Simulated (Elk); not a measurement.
Elk run on CdTe (R3m, 2 atoms in the cell): self-consistent single point.

Level of theory: PBE, all-electron FP-LAPW, Elk's shipped species files, APW+lo basis with extra local orbitals (Elk 10.2.4).

```
CdTe
1.0
    0.00000     3.24972     3.24972
    3.24972     0.00000     3.24972
    3.24972     3.24972     0.00000
Cd Te
1 1
Direct
  0.00444   0.00444   0.00444
  0.25000   0.25000   0.25000
```

Reference input (self-consistent single point, DFT, PBE, all-electron FP-LAPW, Elk's shipped species files, APW+lo basis with extra local orbitals): xctype = 20; rgkmax = 7.5; stype = 3; swidth = 0.00183747 Ha; ngridk = 3 3 3; gmaxvr = 16 1/bohr; nxlo = 2; lorbcnd = true; rmtscf = 0.94; lmaxi = 2. This run's input differs from it in these lines:

```diff
@@ -11,5 +11,2 @@
   16.0
-
-nxlo
-  2
```

Log, with long lists cut:

```
│ Self-consistent loop started │
│ Loop number : 1 │
 total energy                :     -12399.0192369
│ Loop number : 2 │
 total energy                :     -12399.0330920
RMS change in Kohn-Sham potential (target) :   0.1217098547     (  0.1000000000E-05)
Absolute change in total energy (target)   :   0.1385507404E-01 (  0.1000000000E-03)
│ Loop number : 3 │
 total energy                :     -12398.8972997
RMS change in Kohn-Sham potential (target) :   0.1184045610     (  0.1000000000E-05)
Absolute change in total energy (target)   :   0.1323285612     (  0.1000000000E-03)
│ Loop number : 4 │
   [... lines left out ...]
Absolute change in total energy (target)   :   0.5099741556E-03 (  0.1000000000E-03)
│ Loop number : 14 │
 total energy                :     -12393.1297785
RMS change in Kohn-Sham potential (target) :   0.1274666799E-06 (  0.1000000000E-05)
Absolute change in total energy (target)   :   0.1390401176E-03 (  0.1000000000E-03)
│ Loop number : 15 │
 total energy                :     -12393.1297799
RMS change in Kohn-Sham potential (target) :   0.6280053151E-07 (  0.1000000000E-05)
Absolute change in total energy (target)   :   0.3333358654E-04 (  0.1000000000E-03)
Convergence targets achieved

│ Loop number : 16 │

Energies :
 Fermi                       :     0.140205646105
 total energy                :     -12393.1297805

Density of states at Fermi energy :   0.1906930820
 (states/Hartree/unit cell)

Estimated indirect band gap :   0.2367655900E-01
 from k-point      1 to k-point      1
Estimated direct band gap   :   0.2367655900E-01
 at k-point      1

Charges :
 core                        :    66.00000000
 valence                     :    34.00000000
 interstitial                :    4.144015318
 muffin-tins (core leakage)
  species :    1 (Cd)
   atom    1                 :    46.30114459     (  0.5675557321E-03)
  species :    2 (Te)
   atom    1                 :    49.55484009     (  0.9643428887E-03)
 total in muffin-tins        :    95.85598468
 total calculated charge     :    99.99743675
 total charge                :    100.0000000
 error                       :   0.2563254614E-02

│ Self-consistent loop stopped │
```

The run converged in 16 iterations. The count includes the last loop, which Elk runs after its targets are met. Against the reference run the free energy goes up by 3.4 meV/atom and the gap on the mesh moves little (0.645 to 0.644 eV).

The starting cell has typed, rounded lattice constants, without a prior relaxation at this level. Its lattice was rescaled by up to half a per cent. One atom was moved a little off its site on purpose. Spin-orbit coupling is off. Values depend on the basis (sphere radii, cutoffs, local orbitals), which need not be converged.
